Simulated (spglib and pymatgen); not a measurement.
Total pair distribution g(r) of the ideal crystal, all pairs weighted alike, broadened by a Gaussian of σ = 0.08 Å:

```
r (Å) | g(r)
      2.2 |  0.00
      2.3 | # 0.11
      2.4 | ######## 0.90
      2.5 | ################### 2.03
      2.6 | ############################# 3.13
      2.7 | ############################## 3.20
      2.8 | ####################### 2.46
      2.9 | #################### 2.17
      3.0 | ############ 1.24
      3.1 | ################ 1.68
      3.2 | ################ 1.73
      3.3 | ######## 0.86
      3.4 | ### 0.27
      3.5 | # 0.06
      3.6 | ## 0.17
      3.7 | ## 0.21
      3.8 | ## 0.25
      3.9 | ######### 0.93
      4.0 | ######### 0.98
      4.1 | ### 0.35
      4.2 | ###### 0.61
      4.3 | ########### 1.20
      4.4 | ########### 1.13
      4.5 | ### 0.36
      4.6 | #### 0.40
      4.7 | ########## 1.08
      4.8 | ############## 1.48
      4.9 | #################### 2.16
      5.0 | ##################### 2.19
      5.1 | ############# 1.41
      5.2 | ############ 1.26
      5.3 | ######### 0.94
      5.4 | ###### 0.62
      5.5 | ########## 1.03
      5.6 | ############### 1.58
      5.7 | ########### 1.17
      5.8 | #### 0.41
      5.9 | ##### 0.57
      6.0 | ######### 0.95
```

Q: Which structure gives this pair distribution?
(A) Nb4CrSi3, I4/mcm (No. 140), a = b = 9.9456 Å, c = 4.9501 Å, α = β = γ = 90.00°
(B) MnNbSi, P-62m (No. 189), a = b = 6.4862 Å, c = 3.6359 Å, α = β = 90.00°, γ = 120.00°
(C) NbSiAs, P4/nmm, origin choice 1 (No. 129), a = b = 3.5091 Å, c = 7.9466 Å, α = β = γ = 90.00°
(D) HfCrSi, Pnma (No. 62), a = 6.7301 Å, b = 3.4572 Å, c = 7.8557 Å, α = β = γ = 90.00°

A: A, Nb4CrSi3, I4/mcm (No. 140), a = b = 9.9456 Å, c = 4.9501 Å, α = β = γ = 90.00°

Other candidates: MnNbSi, DFT-relaxed, Materials Project mp-7829; HfCrSi, DFT-relaxed, Materials Project mp-1102342; NbSiAs, DFT-relaxed, Materials Project mp-21907.

Structure: Materials Project mp-1189988, relaxed with DFT. Worked out with spglib and pymatgen to 0.01 Å.
